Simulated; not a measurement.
**Converging the field response of a CsCaF3 (001), CaF2 faces film**

Which settings does the induced dipole of a CsCaF3 (001), CaF2 faces film need, and which can be cut?

Calculated with an electronic-structure code; plane-wave DFT, PBE, built-in PAW, in the first sound run; inputs show where later runs differ.

### 1. Set-up

The cell holds 13 atoms: 3 Ca, 8 F and 2 Cs. Cell: a = 4.520 Å, b = 4.520 Å, c = 27.040 Å, α = 90.0°, β = 90.0°, γ = 90.0°. It derives from CsCaF3 (perovskite CsCaF3). Vacuum lies along c.

### 2. Run, setting first choice

The first choice: the default cutoff of 420 eV, a 6×6×1 mesh, 18 Å of vacuum, 0.1 V/Å and a tight threshold. Each later run changes one input against this one; other functionals and files bring their own cutoffs.

input.yaml

```yaml
crystal:
  lattice:
    - [4.52, 0.0, 0.0]
    - [0.0, 4.52, 0.0]
    - [0.0, 0.0, 27.04]
  atoms:
    - { symbol: Ca, position: [0.5, 0.5, 0.3328402367] }
    - { symbol: F, position: [0.0, 0.5, 0.3328402367] }
    - { symbol: F, position: [0.5, 0.0, 0.3328402367] }
    - { symbol: Cs, position: [0.0, 0.0, 0.4164201183] }
    - { symbol: F, position: [0.5, 0.5, 0.4164201183] }
    - { symbol: Ca, position: [0.5, 0.5, 0.5] }
    - { symbol: F, position: [0.0, 0.5, 0.5] }
    - { symbol: F, position: [0.5, 0.0, 0.5] }
    - { symbol: Cs, position: [0.0, 0.0, 0.5835798817] }
    - { symbol: F, position: [0.5, 0.5, 0.5835798817] }
    - { symbol: Ca, position: [0.5, 0.5, 0.6671597633] }
    - { symbol: F, position: [0.0, 0.5, 0.6671597633] }
    - { symbol: F, position: [0.5, 0.0, 0.6671597633] }
kpoints:
  mp_grid: { grid: [6, 6, 1] }
hamiltonian:
  xc: pbe
scf:
  occupations: { method: fixed }
  convergence: { dr2_threshold: 1.0e-10 }
efield:
  axis: 3
  dipole_correction: true
  ramp_position: 0.97
  ramp_width: 0.06
  amplitude: 0.1
output:
  write_potential: true
  write_density: true
  volumetric_format: npy
```

Command:

```sh
$ dft run input.yaml --threads 4 --pin off --max-ram 6144MiB --backend cpu --events-out ev --progress --plain --runs-dir out
```

Numbers of over 12 decimals in the logs are rounded to 6 here.

What it wrote:

```text
Engine: dft, x86_64-unknown-linux-gnu
Pseudopotentials: kind: paw
Pseudopotential: Ca, paw, valence charge 10, recommended cutoff 420 eV (normal), Ca.paw
Pseudopotential: F, paw, valence charge 7, recommended cutoff 420 eV (normal), F.paw
Pseudopotential: Cs, paw, valence charge 9, recommended cutoff 420 eV (normal), Cs.paw
Functional definition: PBE
  parameter kappa = 0.804
  parameter beta = 0.066725
  exchange = pbe_x(kappa = kappa, mu = beta*pi^2/3)
  correlation = pbe_c(beta = beta)
Crystal: 13 atoms, lattice volume = 552.438 Å³
Basis set: ecut = 420 eV, 10795 PW (Γ)
Bands: 65, of which v1, the nominal top of the filled ones, is band 52 counted from 1 (51 counted from 0)
Symmetry: 8 space group operations
k-points: 10 of 36
Non-local potential: Ca, projectors of the file, l = 0: 3, l = 1: 2, l = 2: 2
Non-local potential: F, projectors of the file, l = 0: 2, l = 1: 2, l = 2: 1
Non-local potential: Cs, projectors of the file, l = 0: 3, l = 1: 2, l = 2: 2, l = 3: 2
PAW form: soft (Blöchl's): semilocal exchange-correlation on the pseudo side does not see the compensation charge
PAW one-centre angular grid: Ca, 110 points (default); XC on 64 Gauss nodes
PAW one-centre angular grid: F, 110 points (default); XC on 64 Gauss nodes
PAW one-centre angular grid: Cs, 194 points (default); XC on 64 Gauss nodes
Initial density: superposition of atomic densities (neutral atoms: chi_scale 0, normalization atom, screened)
Initial wavefunctions: pseudopotential atomic-orbital guess
Functional: x = pbe(κ = 0.804, μ = 0.219515), c = pbe(β = 0.066725)
SCF iter   1: F=—  HF=-23290.829028 eV  |F-HF|=—  |Δ(HF+E_count)|=         —  Δρ=6.70e-2  dr2=2.70e1  ethr=3.10e-3  p=0.136 e·Å  D=4.45e-2 V/Å  ΔV_dip=-1.20 eV  dr2_dipole=2.81e-3  V_vac-E_F(+/−)=13.66/12.39 eV  ⟨swp⟩=8.1  Hψ=2679  notcnv=0  defer=102
efield: sawtooth ramp at fractional position 0.9700 (set: `efield.ramp_position`, or a place that a band, a saddle search or an elastic batch's reference lends), width 0.0600; the density the first Hamiltonian is built on has a dipole p = 0.136 e·Å; the dipole correction subtracts the counter field D = 4.45e-2 V/Å, which shifts the + side's vacuum level by -1.20 eV against the − side's; the planar-averaged density in the ramp window peaks in size at 5.0e-7 e/Å³
preconditioner: auto → Resta (q_TF=auto, 2.065 Å⁻¹)  ε∞=1.7  [insulator: Δε(μ)=8.650 eV  Ē_g=18.499 eV  n_scr=88 (ndim 8)  ℏωp=15.6 eV  f_vac=0.519  ε∞_Penn≈1.7  vacuum switching on, ρ_ref=2.5e-2 e/Å³]
SCF iter   2: F=—  HF=-23282.967953 eV  |F-HF|=—  |Δ(HF+E_count)|=    7.86e0  Δρ=3.91e-2  dr2=3.59e0  ethr=3.10e-3  p=0.091 e·Å  D=2.99e-2 V/Å  ΔV_dip=-0.81 eV  dr2_dipole=7.17e-5  V_vac-E_F(+/−)=8.60/6.93 eV  ⟨swp⟩=4.6  Hψ=2021  notcnv=0  defer=111  κ⁻¹=1.0e0(r=1)
SCF iter   3: F=—  HF=-23282.100785 eV  |F-HF|=—  |Δ(HF+E_count)|=   8.67e-1  Δρ=9.25e-3  dr2=6.27e-1  ethr=3.10e-3  p=0.086 e·Å  D=2.81e-2 V/Å  ΔV_dip=-0.76 eV  dr2_dipole=7.84e-5  V_vac-E_F(+/−)=8.68/6.96 eV  ⟨swp⟩=3.0  Hψ=1093  notcnv=0  defer=101  κ⁻¹=1.1e-2(r=2)
SCF iter   4: F=—  HF=-23281.977218 eV  |F-HF|=—  |Δ(HF+E_count)|=   1.24e-1  Δρ=2.28e-3  dr2=2.05e-2  ethr=6.03e-4  p=0.070 e·Å  D=2.31e-2 V/Å  ΔV_dip=-0.62 eV  dr2_dipole=2.27e-5  V_vac-E_F(+/−)=7.12/5.26 eV  ⟨swp⟩=3.6  Hψ=1130  notcnv=0  defer=106  κ⁻¹=3.9e-4(r=3)
SCF iter   5: F=—  HF=-23281.976532 eV  |F-HF|=—  |Δ(HF+E_count)|=   6.86e-4  Δρ=8.67e-4  dr2=2.97e-3  ethr=1.97e-5  p=0.076 e·Å  D=2.48e-2 V/Å  ΔV_dip=-0.67 eV  dr2_dipole=4.44e-7  V_vac-E_F(+/−)=7.27/5.47 eV  ⟨swp⟩=4.2  Hψ=1168  notcnv=0  defer=110  κ⁻¹=1.1e-4(r=4)
SCF iter   6: F=—  HF=-23281.976693 eV  |F-HF|=—  |Δ(HF+E_count)|=   1.61e-4  Δρ=2.91e-4  dr2=2.44e-4  ethr=2.86e-6  p=0.076 e·Å  D=2.48e-2 V/Å  ΔV_dip=-0.67 eV  dr2_dipole=9.02e-8  V_vac-E_F(+/−)=7.22/5.42 eV  ⟨swp⟩=2.2  Hψ=934  notcnv=0  defer=110  κ⁻¹=1.2e-5(r=5)
SCF iter   7: F=—  HF=-23281.976837 eV  |F-HF|=—  |Δ(HF+E_count)|=   1.44e-4  Δρ=9.92e-5  dr2=4.78e-5  ethr=2.35e-7  p=0.075 e·Å  D=2.47e-2 V/Å  ΔV_dip=-0.67 eV  dr2_dipole=8.66e-9  V_vac-E_F(+/−)=7.20/5.40 eV  ⟨swp⟩=2.2  Hψ=1082  notcnv=0  defer=110  κ⁻¹=5.9e-7(r=6)
SCF iter   8: F=—  HF=-23281.976836 eV  |F-HF|=—  |Δ(HF+E_count)|=   2.93e-7  Δρ=1.92e-5  dr2=9.93e-7  ethr=4.60e-8  p=0.075 e·Å  D=2.47e-2 V/Å  ΔV_dip=-0.67 eV  dr2_dipole=1.07e-10  V_vac-E_F(+/−)=7.21/5.41 eV  ⟨swp⟩=2.0  Hψ=818  notcnv=0  defer=108  κ⁻¹=6.2e-8(r=7)
SCF iter   9: F=—  HF=-23281.977228 eV  |F-HF|=—  |Δ(HF+E_count)|=   3.91e-4  Δρ=5.49e-6  dr2=1.15e-7  ethr=9.55e-10  p=0.075 e·Å  D=2.47e-2 V/Å  ΔV_dip=-0.67 eV  dr2_dipole=6.71e-11  V_vac-E_F(+/−)=7.21/5.41 eV  ⟨swp⟩=2.0  Hψ=1047  notcnv=0  defer=105  κ⁻¹=1.7e-9(r=8)
SCF iter  10: F=—  HF=-23281.977228 eV  |F-HF|=—  |Δ(HF+E_count)|=   5.58e-8  Δρ=1.97e-6  dr2=1.44e-8  ethr=1.11e-10  p=0.075 e·Å  D=2.47e-2 V/Å  ΔV_dip=-0.67 eV  dr2_dipole=4.73e-12  V_vac-E_F(+/−)=7.21/5.41 eV  ⟨swp⟩=2.0  Hψ=854  notcnv=0  defer=105  κ⁻¹=9.3e-9(r=8)
SCF iter  11: F=—  HF=-23281.977228 eV  |F-HF|=—  |Δ(HF+E_count)|=   8.80e-9  Δρ=4.43e-7  dr2=6.72e-10  ethr=1.38e-11  p=0.075 e·Å  D=2.47e-2 V/Å  ΔV_dip=-0.67 eV  dr2_dipole=1.14e-12  V_vac-E_F(+/−)=7.21/5.41 eV  ⟨swp⟩=2.1  Hψ=1050  notcnv=0  defer=105  κ⁻¹=3.5e-9(r=8)
SCF iter  12: F=-23281.977228 eV  HF=-23281.977228 eV  |F-HF|=2.29e-10  |Δ(HF+E_count)|=  3.64e-10  Δρ=1.38e-7  dr2=6.09e-11  ethr=1.00e-12  p=0.075 e·Å  D=2.47e-2 V/Å  ΔV_dip=-0.67 eV  dr2_dipole=3.04e-14  V_vac-E_F(+/−)=7.21/5.41 eV  ⟨swp⟩=23.7  Hψ=4187  notcnv=0
SCF 1 converged in 12 iterations: F = -23281.977228 eV  dr2 = 6.09e-11
  greatest PAW one-centre occupation: 0.995 electrons in one spin orbital (limit 2), on the Ca atom at site 5 (counted from 0), in its partial waves of l = 0
WARN: The output density's exchange-correlation potential varies sharply where the density is thin. Do not read a vacuum level from v_tot or v_xc, or from such a field of the output density. On a cell that repeats whose density bears no net charge and no dipole along the vacuum's axis use v_es (v_loc + v_h of the components); under efield.dipole_correction with no amplitude use v_es + v_field, which holds any externa [...]
SCF converged after 12 iterations
Stability not checked: this state was not tested for a lower state beside it, because the mixer in use, unlike msr1, does not test its closes by its own steps (another_mixer; see scf.mixing.algorithm and scf.lower_state_search)
Free energy (F): -23281.977228 eV
Harris-Foulkes:  -23281.977228 eV  (|F-HF|=2.29e-10)
Internal energy: -23281.977228 eV  (E = F + TS)
E sigma→0 (E₀):  -23281.977228 eV
Fermi energy:    -2.483991 eV
Dipole field:    D = 0.024689 V/Å  (p = 0.075375 e·Å, saw-weighted, corrected)
Work function:   not extracted (applied field tilts the vacuum); planar V_es + V_field profile in the machine report
Levels:          The Fermi level and band energies are counted from a zero that moves with the ramp; work functions are not
--- Per-component energies (eV) ---
  E_band       = -1282.096560
  E_kinetic    = 2777.885022
  E_local      = -78729.489394  (includes V_loc(G=0)·N_el)
  E_nonlocal   = 837.131362
  E_hartree    = 38095.062181
  E_xc         = -1407.043911
  E_vxc        = -1595.176223  (∫ρ·V_xc dr)
  E_paw        = -14311.961071  (= ΣΔE_a)
  E_vpaw       = -762.583124  (= ΣTr[D̂ρ^β])
  E_aug_tail   = 0.016576  (compensation charges beyond the density's cutoff)
  E_efield     = -0.006607  (sawtooth field / dipole correction)
  E_vefield    = -0.005677  (∫n·V_field dr)
  E_ewald      = 29456.428614
  E_smearing   = -0.000000  (= −TS)
  E_closure    = -0.000000  (closes the sum)
  Σ components = -23281.977228   (vs F -23281.977228, Δ=0.00e0)
--- Band table (eV; the first three rows and the last of 10) ---
  k-point 0: bands = [... 48 lower, -3.0478, -2.9732, -2.7424, -2.7424, 2.6508, 3.3706, 3.6743, 4.6994, ... 9 higher]
  k-point 1: bands = [... 48 lower, -3.0090, -2.9721, -2.8264, -2.7957, 2.8511, 3.5759, 3.8832, 5.0028, ... 9 higher]
  k-point 2: bands = [... 48 lower, -2.9830, -2.9730, -2.9223, -2.8557, 3.4087, 4.1236, 4.4785, 5.2888, ... 9 higher]
  k-point 9: bands = [... 48 lower, -2.9368, -2.9368, -2.8651, -2.4840, 4.9115, 5.4427, 5.6709, 5.6709, ... 9 higher]
```

Elapsed: 6.7 s, on 4 threads of Intel Xeon 6975P-C (Granite Rapids), shared host; peak memory 1.2 GiB; 25 s of CPU time.

This step gave:

```
gap on the k-mesh                       : 5.135 eV
dipole along the normal                 : 0.07538 e·Å
equivalent conductor thickness p/(ε₀AE) : 6.676 Å
```

Running mean over 4.52 Å of the planar mean, with the applied field; the ramp of the sawtooth is left out. The electron's electrostatic potential energy less the highest filled level by z:

```tsv
z (Å)	electron's electrostatic potential energy less the highest filled level (eV)
4	5.73
5	5.82
6	5.79
7	3.98
8	3.14
9	1.91
10	0.681
11	0.532
12	0.539
13	0.576
14	0.619
15	0.666
16	0.740
17	0.959
18	2.23
19	3.64
20	4.55
21	6.61
22	6.85
23	6.96
```

The dipole corresponds to a conductor 6.676 Å thick.

### 3. Run, box 27 Å

Edit input.yaml of step 2 so:

```diff
@@ -32,2 +32,4 @@
   amplitude: 0.1
+basis:
+  ecutwfc: "250 eV"
 output:
```

What it wrote:

```text
Warning: basis.ecutwfc = 250 eV is below the records' recommended 420 eV, and the density's cutoff is lower with it unless basis.ecutrho_ratio is high enough to keep the records' density cutoff: compare with a run at a higher cutoff
[...]
k-point 0: bands = [... 48 lower, -3.0126, -3.0126, -2.7118, -2.7118, 2.5146, 3.2759, 3.3325, 4.4976, ... 9 higher]
  k-point 1: bands = [... 48 lower, -3.0560, -3.0326, -2.8617, -2.8297, 2.7159, 3.4781, 3.5443, 4.7201, ... 9 higher]
  k-point 2: bands = [... 48 lower, -3.0761, -3.0482, -3.0014, -2.9494, 3.2838, 4.0338, 4.1333, 5.2138, ... 9 higher]
  k-point 9: bands = [... 48 lower, -3.0218, -3.0218, -2.9672, -2.5863, 4.8646, 5.4026, 5.6583, 5.6583, ... 9 higher]
[key lines of the parts left out:]
SCF converged after 12 iterations
Free energy (F): -23258.057331 eV
Fermi energy:    -2.586271 eV
Dipole field:    D = 0.024550 V/Å  (p = 0.074950 e·Å, saw-weighted, corrected)
```

Run time: 3.1 s. Hardware: 4 threads; peak memory 0.76 GiB.

The dipole corresponds to a conductor 6.638 Å thick, -0.56 % from the first choice, at 0.45 times its CPU time.

### 4. Single point, box 27 Å

Edit input.yaml of step 3 so:

```diff
@@ -33,3 +33,3 @@
 basis:
-  ecutwfc: "250 eV"
+  ecutwfc: "330 eV"
 output:
```

What it wrote:

```text
[...]
Crystal: 13 atoms, lattice volume = 552.438 Å³
Basis set: ecut = 330 eV, 7489 PW (Γ)
Bands: 65, of which v1, the nominal top of the filled ones, is band 52 counted from 1 (51 counted from 0)
Symmetry: 8 space group operations
k-points: 10 of 36
[...]
k-point 0: bands = [... 48 lower, -3.0640, -2.9823, -2.7633, -2.7633, 2.6305, 3.3603, 3.5629, 4.6685, ... 9 higher]
  k-point 1: bands = [... 48 lower, -3.0241, -2.9853, -2.8441, -2.8161, 2.8310, 3.5652, 3.7715, 4.9385, ... 9 higher]
  k-point 2: bands = [... 48 lower, -2.9966, -2.9874, -2.9380, -2.8675, 3.3909, 4.1138, 4.3658, 5.2787, ... 9 higher]
  k-point 9: bands = [... 48 lower, -2.9522, -2.9522, -2.8829, -2.5012, 4.9062, 5.4383, 5.6673, 5.6673, ... 9 higher]
[key lines of the parts left out:]
SCF converged after 12 iterations
Free energy (F): -23280.083075 eV
Fermi energy:    -2.501174 eV
Dipole field:    D = 0.024662 V/Å  (p = 0.075291 e·Å, saw-weighted, corrected)
```

Wall time 4.8 s (4 threads); peak memory 0.95 GiB; 18 s of CPU time.

The dipole corresponds to a conductor 6.669 Å thick, -0.11 % from the first choice, at 0.71 times its CPU time.

### 5. Run, box 27 Å (run 2)

Edit input.yaml of step 4 so:

```diff
@@ -33,3 +33,3 @@
 basis:
-  ecutwfc: "330 eV"
+  ecutwfc: "600 eV"
 output:
```

What it wrote:

```text
[...]
Crystal: 13 atoms, lattice volume = 552.438 Å³
Basis set: ecut = 600 eV, 18361 PW (Γ)
Bands: 65, of which v1, the nominal top of the filled ones, is band 52 counted from 1 (51 counted from 0)
Symmetry: 8 space group operations
k-points: 10 of 36
[...]
k-point 0: bands = [... 48 lower, -3.0474, -2.9727, -2.7418, -2.7418, 2.6499, 3.3701, 3.6688, 4.6982, ... 9 higher]
  k-point 1: bands = [... 48 lower, -3.0086, -2.9716, -2.8258, -2.7951, 2.8503, 3.5753, 3.8776, 5.0004, ... 9 higher]
  k-point 2: bands = [... 48 lower, -2.9825, -2.9727, -2.9217, -2.8553, 3.4079, 4.1230, 4.4729, 5.2887, ... 9 higher]
  k-point 9: bands = [... 48 lower, -2.9364, -2.9364, -2.8646, -2.4836, 4.9107, 5.4420, 5.6712, 5.6712, ... 9 higher]
[key lines of the parts left out:]
SCF converged after 12 iterations
Free energy (F): -23282.016920 eV
Fermi energy:    -2.483551 eV
Dipole field:    D = 0.024693 V/Å  (p = 0.075387 e·Å, saw-weighted, corrected)
```

The job ended after 12 s (4 threads; peak memory 1.9 GiB; 47 s of CPU time).

The dipole corresponds to a conductor 6.677 Å thick, +0.02 % from the first choice, at 1.8 times its CPU time.

### 6. Run, box 27 Å (run 3)

Edit input.yaml of step 5 so:

```diff
@@ -20,3 +20,3 @@
 kpoints:
-  mp_grid: { grid: [6, 6, 1] }
+  mp_grid: { grid: [1, 1, 1] }
 hamiltonian:
@@ -32,4 +32,2 @@
   amplitude: 0.1
-basis:
-  ecutwfc: "600 eV"
 output:
```

What it wrote:

```text
[...]
Crystal: 13 atoms, lattice volume = 552.438 Å³
Basis set: ecut = 420 eV, 10795 PW (Γ)
Bands: 65, of which v1, the nominal top of the filled ones, is band 52 counted from 1 (51 counted from 0)
Symmetry: 8 space group operations
k-points: 1
[...]
Internal energy: -23274.530371 eV  (E = F + TS)
E sigma→0 (E₀):  -23274.530371 eV
Fermi energy:    -2.295620 eV
Dipole field:    D = 0.026403 V/Å  (p = 0.080606 e·Å, saw-weighted, corrected)
Work function:   not extracted (applied field tilts the vacuum); planar V_es + V_field profile in the machine report
[...]
--- Band table (eV) ---
  k-point 0: bands = [... 48 lower, -2.6390, -2.5560, -2.2956, -2.2956, 2.6121, 3.2946, 3.7050, 4.7499, ... 9 higher]
[key lines of the parts left out:]
SCF converged after 12 iterations
Free energy (F): -23274.530371 eV
```

The job ended after 0.93 s (4 threads; peak memory 0.56 GiB).

The dipole corresponds to a conductor 7.139 Å thick, +6.94 % from the first choice, at 0.11 times its CPU time.

### 7. Single point, box 27 Å (run 2)

Edit input.yaml of step 6 so:

```diff
@@ -20,3 +20,3 @@
 kpoints:
-  mp_grid: { grid: [1, 1, 1] }
+  mp_grid: { grid: [2, 2, 1] }
 hamiltonian:
```

What it wrote:

```text
[...]
Crystal: 13 atoms, lattice volume = 552.438 Å³
Basis set: ecut = 420 eV, 10795 PW (Γ)
Bands: 65, of which v1, the nominal top of the filled ones, is band 52 counted from 1 (51 counted from 0)
Symmetry: 8 space group operations
k-points: 3 of 4
[...]
--- Band table (eV) ---
  k-point 0: bands = [... 48 lower, -3.0346, -2.9579, -2.7256, -2.7256, 2.6499, 3.3684, 3.6746, 4.7016, ... 9 higher]
  k-point 1: bands = [... 48 lower, -3.0179, -2.9726, -2.9597, -2.8294, 4.0261, 4.6380, 4.6820, 5.3493, ... 9 higher]
  k-point 2: bands = [... 48 lower, -2.9285, -2.9250, -2.8467, -2.4666, 4.9034, 5.4335, 5.6616, 5.6616, ... 9 higher]
[key lines of the parts left out:]
SCF converged after 12 iterations
Free energy (F): -23281.850883 eV
Fermi energy:    -2.466578 eV
Dipole field:    D = 0.024739 V/Å  (p = 0.075527 e·Å, saw-weighted, corrected)
```

Run time: 1.7 s. Hardware: 4 threads; peak memory 0.91 GiB; 5.9 s of CPU time.

The dipole corresponds to a conductor 6.689 Å thick, +0.20 % from the first choice, at 0.23 times its CPU time.

### 8. Single point, box 27 Å (run 3)

Edit input.yaml of step 7 so:

```diff
@@ -20,3 +20,3 @@
 kpoints:
-  mp_grid: { grid: [2, 2, 1] }
+  mp_grid: { grid: [3, 3, 1] }
 hamiltonian:
```

What it wrote:

```text
[...]
Crystal: 13 atoms, lattice volume = 552.438 Å³
Basis set: ecut = 420 eV, 10795 PW (Γ)
Bands: 65, of which v1, the nominal top of the filled ones, is band 52 counted from 1 (51 counted from 0)
Symmetry: 8 space group operations
k-points: 3 of 9
[...]
--- Band table (eV) ---
  k-point 0: bands = [... 48 lower, -3.0468, -2.9721, -2.7411, -2.7411, 2.6508, 3.3706, 3.6744, 4.6996, ... 9 higher]
  k-point 1: bands = [... 48 lower, -2.9820, -2.9723, -2.9211, -2.8545, 3.4087, 4.1235, 4.4785, 5.2884, ... 9 higher]
  k-point 2: bands = [... 48 lower, -2.9768, -2.9698, -2.9454, -2.5922, 4.0970, 4.7719, 5.2290, 5.5637, ... 9 higher]
[key lines of the parts left out:]
SCF converged after 12 iterations
Free energy (F): -23281.972335 eV
Fermi energy:    -2.592164 eV
Dipole field:    D = 0.024691 V/Å  (p = 0.075381 e·Å, saw-weighted, corrected)
```

Elapsed: 2.5 s, on 4 threads; peak memory 0.86 GiB; 8.9 s of CPU time.

The dipole corresponds to a conductor 6.676 Å thick, +0.01 % from the first choice, at 0.35 times its CPU time.

### 9. Run, box 27 Å (run 4)

Edit input.yaml of step 8 so:

```diff
@@ -20,3 +20,3 @@
 kpoints:
-  mp_grid: { grid: [3, 3, 1] }
+  mp_grid: { grid: [12, 12, 1] }
 hamiltonian:
```

What it wrote:

```text
[...]
Crystal: 13 atoms, lattice volume = 552.438 Å³
Basis set: ecut = 420 eV, 10795 PW (Γ)
Bands: 65, of which v1, the nominal top of the filled ones, is band 52 counted from 1 (51 counted from 0)
Symmetry: 8 space group operations
k-points: 28 of 144
[...]
k-point 0: bands = [... 48 lower, -3.0478, -2.9732, -2.7424, -2.7424, 2.6508, 3.3706, 3.6744, 4.6994, ... 9 higher]
  k-point 1: bands = [... 48 lower, -3.0193, -2.9732, -2.7721, -2.7563, 2.7018, 3.4235, 3.7273, 4.7844, ... 9 higher]
  k-point 2: bands = [... 48 lower, -3.0090, -2.9721, -2.8264, -2.7957, 2.8511, 3.5759, 3.8833, 5.0028, ... 9 higher]
  k-point 27: bands = [... 48 lower, -2.9367, -2.9367, -2.8651, -2.4840, 4.9115, 5.4427, 5.6709, 5.6709, ... 9 higher]
[key lines of the parts left out:]
SCF converged after 12 iterations
Free energy (F): -23281.977445 eV
Fermi energy:    -2.483982 eV
Dipole field:    D = 0.024689 V/Å  (p = 0.075375 e·Å, saw-weighted, corrected)
```

Wall time 20 s (4 threads); peak memory 1.7 GiB.

The dipole corresponds to a conductor 6.676 Å thick, +0.00 % from the first choice, at 3.0 times its CPU time.

(Continued in part 2 of 3.)

[Logs are printed without paths, hosts, clocks, repeated set-up lines and the standing remarks that a program may print on its own settings, such as how far it seeks lower states.]

[Hosts, paths, dates, database ids (printed as entryN), source tags and the programs' standing remarks are cut or masked in the printed files.]

[Maps of the electrostatic potential energy from the program leave out the sawtooth potential of an applied field or a dipole correction, so their vacuum need not be flat; planar profiles and work functions include it.]
